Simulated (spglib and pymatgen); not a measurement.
```cif
data_Ge8Hg12K8S32
_chemical_formula_sum 'K8 Ge8 Hg12 S32'
_space_group_name_H-M_alt 'Aea2'
_space_group_IT_number 41
_space_group_name_Hall 'A 2 -2ab'
_cell_length_a 19.41558
_cell_length_b 9.78191
_cell_length_c 8.39279
_cell_angle_alpha 90.000
_cell_angle_beta 90.000
_cell_angle_gamma 90.000
loop_
_space_group_symop_operation_xyz
  'x, y, z'
  '-x, -y, z'
  '-x+1/2, y+1/2, z'
  'x+1/2, -y+1/2, z'
  'x, y+1/2, z+1/2'
  '-x, -y+1/2, z+1/2'
  '-x+1/2, y, z+1/2'
  'x+1/2, -y, z+1/2'
loop_
_atom_site_label
_atom_site_type_symbol
_atom_site_symmetry_multiplicity
_atom_site_Wyckoff_symbol
_atom_site_fract_x
_atom_site_fract_y
_atom_site_fract_z
_atom_site_occupancy
K1 K 8 b 0.11660 0.29900 0.15450 1
Ge1 Ge 8 b 0.36480 0.28990 0.16100 1
Hg1 Hg 8 b 0.24530 0.04540 0.34210 1
Hg2 Hg 4 a 0.00000 0.00000 0.01990 1
S1 S 8 b 0.36730 0.10090 0.31110 1
S2 S 8 b 0.37490 0.48040 0.30650 1
S3 S 8 b 0.46210 0.27050 0.01650 1
S4 S 8 b 0.27240 0.29300 0.01510 1
```

### Question
Compute the powder pattern for neutron radiation (λ = 1.5401 Å).

### Answer
Simulated powder pattern, neutron, λ = 1.5401 Å (kinematic, ideal powder, no thermal factors, coherent scattering alone; the 30 strongest lines at most, above 1 %, up to 2θ = 90°):

| 2θ (°) | I/Imax (%) | hkl |
|---|---|---|
| 9.10 | 57 | (200) |
| 14.62 | 77 | (111) |
| 16.63 | 56 | (211) |
| 19.53 | 37 | (311) |
| 23.06 | 96 | (202) |
| 25.83 | 100 | (420) |
| 27.98 | 98 | (022) |
| 28.08 | 100 | (402) |
| 28.37 | 65 | (122) |
| 29.48 | 99 | (222) |
| 34.98 | 38 | (602) |
| 36.71 | 30 | (040) |
| 37.00 | 81 | (800) |
| 37.01 | 65 | (140) |
| 39.66 | 57 | (622) |
| 45.09 | 50 | (342) |
| 47.02 | 61 | (822) |
| 47.08 | 35 | (024) |
| 47.13 | 30 | (404) |
| 48.05 | 31 | (224) |
| 49.03 | 46 | (542) |
| 55.36 | 44 | (10 2 2) |
| 55.40 | 30 | (624) |
| 60.17 | 32 | (12 2 0) |
| 61.10 | 38 | (162) |
| 61.34 | 66 | (824)+(12 0 2) |
| 66.80 | 33 | (006) |
| 72.90 | 36 | (426) |
| 78.90 | 36 | (806) |
| 78.91 | 36 | (146) |

The structure is the DFT-relaxed one (GGA, GGA+U or r2SCAN) of Materials Project entry mp-17792. Analysis: spglib and pymatgen, 0.01 Å.
